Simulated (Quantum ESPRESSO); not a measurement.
**A self-consistent single point of CoSi₂ (Fm-3m, 3 atoms in the cell) with Quantum ESPRESSO**

Method: PBE, PseudoDojo standard norm-conserving (PBE) pseudopotentials (plane waves; Quantum ESPRESSO).

Input:

```fortran
&CONTROL
   calculation = 'scf'
   prefix = 'cosi2'
   outdir = './out'
   pseudo_dir = './'
   tprnfor = .true.
   tstress = .true.
/
&SYSTEM
   ibrav = 0
   nat = 3
   ntyp = 2
   ecutwfc = 100
   occupations = 'smearing'
   smearing = 'fd'
   degauss = 0.0099958
/
&ELECTRONS
   conv_thr = 1.0e-11
/
ATOMIC_SPECIES
Co    58.9332  Co.upf
Si    28.0850  Si.upf
ATOMIC_POSITIONS {angstrom}
Co    0.0000000000    0.0000000000    0.0000000000
Si    4.0539630000    4.0539630000    4.0539630000
Si    1.3513210000    1.3513210000    1.3513210000
K_POINTS {automatic}
9 9 9  0 0 0
CELL_PARAMETERS {angstrom}
   0.0000000000     2.7026420000     2.7026420000
   2.7026420000     0.0000000000     2.7026420000
   2.7026420000     2.7026420000     0.0000000000
```

The program printed (abridged):

```
     Message from routine setup:
     using ibrav=0 with symmetry is DISCOURAGED, use correct ibrav instead
     G-vector sticks info
     --------------------
     sticks:   dense  smooth     PW     G-vecs:    dense   smooth      PW
     Sum        1417    1417    421                35845    35845    5673

     bravais-lattice index     =            0
     lattice parameter (alat)  =       7.2227  a.u.
     unit-cell volume          =     266.4355 (a.u.)^3
     number of atoms/cell      =            3
     number of atomic types    =            2
     number of electrons       =        25.00
     number of Kohn-Sham states=           17
     kinetic-energy cutoff     =     100.0000  Ry
     charge density cutoff     =     400.0000  Ry
     scf convergence threshold =      1.0E-11
     mixing beta               =       0.7000
     number of iterations used =            8  plain     mixing
     Exchange-correlation= PBE
                           (   1   4   3   4   0   0   0)

     crystal axes: (cart. coord. in units of alat)
               a(1) = (   0.000000   0.707107   0.707107 )
               a(2) = (   0.707107   0.000000   0.707107 )
               a(3) = (   0.707107   0.707107   0.000000 )

     reciprocal axes: (cart. coord. in units 2 pi/alat)
               b(1) = ( -0.707107  0.707107  0.707107 )
               b(2) = (  0.707107 -0.707107  0.707107 )
               b(3) = (  0.707107  0.707107 -0.707107 )

     ./Co.upf
     Pseudo is Norm-conserving + core correction, Zval = 17.0
     Using radial grid of 1388 points,  6 beta functions with:

     ./Si.upf
     Pseudo is Norm-conserving + core correction, Zval =  4.0
     Using radial grid of 1510 points,  6 beta functions with:

     atomic species   valence    mass     pseudopotential
     Co               17.00    58.93320     Co( 1.00)
     Si                4.00    28.08500     Si( 1.00)

     48 Sym. Ops., with inversion, found

   Cartesian axes

     site n.     atom                  positions (alat units)
         1        Co     tau(   1) = (   0.0000000   0.0000000   0.0000000  )
         2        Si     tau(   2) = (   1.0606602   1.0606602   1.0606602  )
         3        Si     tau(   3) = (   0.3535534   0.3535534   0.3535534  )

     number of k points=    35  Fermi-Dirac smearing, width (Ry)=  0.0100
                       cart. coord. in units 2pi/alat
        k(    1) = (   0.0000000   0.0000000   0.0000000), wk =   0.0027435
        k(    2) = (   0.0785674   0.0785674  -0.0785674), wk =   0.0219479
        k(    3) = (   0.1571348   0.1571348  -0.1571348), wk =   0.0219479
   [... 32 lines left out ...]

     Dense  grid:    35845 G-vectors     FFT dimensions: (  45,  45,  45)

     Initial potential from superposition of free atoms

     starting charge      24.9985, renormalised to      25.0000

     Self-consistent Calculation

     iteration #  1     ecut=   100.00 Ry     beta= 0.70
     Davidson diagonalization with overlap
     ethr =  1.00E-02,  avg # of iterations =  3.8

     total energy              =    -322.65909549 Ry
     estimated scf accuracy    <       0.65974923 Ry

     iteration #  2     ecut=   100.00 Ry     beta= 0.70
     Davidson diagonalization with overlap
     ethr =  2.64E-03,  avg # of iterations =  4.1

     total energy              =    -321.63433156 Ry
     estimated scf accuracy    <      14.57939952 Ry

     iteration #  3     ecut=   100.00 Ry     beta= 0.70
     Davidson diagonalization with overlap
     ethr =  2.64E-03,  avg # of iterations =  4.3

     total energy              =    -323.09634810 Ry
     estimated scf accuracy    <       0.01687246 Ry

   [... 7 blocks of this kind left out ...]

     iteration # 11     ecut=   100.00 Ry     beta= 0.70
     Davidson diagonalization with overlap
     ethr =  2.48E-11,  avg # of iterations =  2.4

     total energy              =    -323.10174680 Ry
     estimated scf accuracy    <          8.0E-10 Ry

     iteration # 12     ecut=   100.00 Ry     beta= 0.70
     Davidson diagonalization with overlap
     ethr =  3.21E-12,  avg # of iterations =  2.3

     End of self-consistent calculation

          k = 0.0000 0.0000 0.0000 (  4573 PWs)   bands (ev):

   -82.1741 -45.4778 -45.4778 -45.4778  -0.3374   8.6190   8.6190   8.6190
    10.7874  10.7874  13.0682  15.9017  15.9017  15.9017  16.0117  16.0117
    16.0117

          k = 0.0786 0.0786-0.0786 (  4525 PWs)   bands (ev):

   -82.1741 -45.4780 -45.4778 -45.4778  -0.1539   8.1479   8.6836   8.6836
    10.7348  10.7348  13.1881  14.2269  14.9763  14.9763  16.8709  16.8709
    17.7676

   [... 33 blocks of this kind left out ...]

     the Fermi energy is    12.6105 ev

!    total energy              =    -323.10174680 Ry
     estimated scf accuracy    <          2.8E-13 Ry
     smearing contrib. (-TS)   =      -0.00527483 Ry
     internal energy E=F+TS    =    -323.09647197 Ry

     The total energy is F=E-TS. E is the sum of the following terms:
     one-electron contribution =    -211.04288965 Ry
     hartree contribution      =     119.27964233 Ry
     xc contribution           =     -62.48132944 Ry
     ewald contribution        =    -168.85189522 Ry

     convergence has been achieved in  12 iterations

     Forces acting on atoms (cartesian axes, Ry/au):

     atom    1 type  1   force =    -0.00000000   -0.00000000    0.00000000
   [... zero for the other atoms too ...]

     Total force =     0.000000     Total SCF correction =     0.000000

          total   stress  (Ry/bohr**3)                   (kbar)     P=      -39.84
  -0.00027083  -0.00000000  -0.00000000          -39.84       -0.00       -0.00
  -0.00000000  -0.00027083  -0.00000000           -0.00      -39.84       -0.00
  -0.00000000  -0.00000000  -0.00027083           -0.00       -0.00      -39.84

   JOB DONE.
```

The run converged in 12 iterations.

The starting cell comes from a database of computed structures (which also holds hypothetical and non-ambient phases and stackings), without a prior relaxation at this level. Its lattice was rescaled by a random factor within 2.5 % of one. Spin polarisation is off. With a pressure of about -4 GPa the cell is away from its equilibrium volume at this level.

Cost on one core of a shared machine: roughly 30 s.
